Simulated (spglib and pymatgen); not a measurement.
# ErZnSn: one structure

```yaml
crystal:
  lattice:
    - [4.42970, 0.00000, 0.00000]
    - [-2.21485, 3.83623, 0.00000]
    - [0.00000, 0.00000, 15.87926]
  atoms:
    - { symbol: Er, position: [0.00000, 0.00000, 0.75000] }
    - { symbol: Er, position: [0.00000, 0.00000, 0.25000] }
    - { symbol: Er, position: [0.00000, 0.00000, 0.50000] }
    - { symbol: Er, position: [0.00000, 0.00000, 0.00000] }
    - { symbol: Zn, position: [0.66667, 0.33333, 0.66303] }
    - { symbol: Zn, position: [0.33333, 0.66667, 0.33697] }
    - { symbol: Zn, position: [0.33333, 0.66667, 0.16303] }
    - { symbol: Zn, position: [0.66667, 0.33333, 0.83697] }
    - { symbol: Sn, position: [0.66667, 0.33333, 0.11333] }
    - { symbol: Sn, position: [0.33333, 0.66667, 0.88667] }
    - { symbol: Sn, position: [0.33333, 0.66667, 0.61333] }
    - { symbol: Sn, position: [0.66667, 0.33333, 0.38667] }
```

**Question.** Compute the reciprocal basis b1, b2, b3 (a_i·b_j = 2π δ_ij).

**Answer.** rows in 1/Å:
```
1.4184  0.8189  0.0000
0.0000  1.6379  0.0000
0.0000  0.0000  0.3957
```

Zone volume 0.9192 Å⁻³.

**Question.** How many irreducible k-points remain of a Γ-centred 6×6×2 mesh, with time reversal?

**Answer.** 14 of 72.

**Question.** Which high-symmetry points and path would a band plot use?

**Answer.** Several could match; the one computed here: the path of Hinuma et al. (seekpath, lattice type hP2): Γ–M, M–K, K–Γ, Γ–A, A–L, L–H, H–A, L–M, H–K.

```
point      k1      k2      k3
-----  ------  ------  ------
Γ      0.0000  0.0000  0.0000
M      0.5000  0.0000  0.0000
K      0.3333  0.3333  0.0000
A      0.0000  0.0000  0.5000
L      0.5000  0.0000  0.5000
H      0.3333  0.3333  0.5000
```

Coordinates from mp-1212948 of the Materials Project (computed, not measured). Worked out with spglib and pymatgen to 0.01 Å.
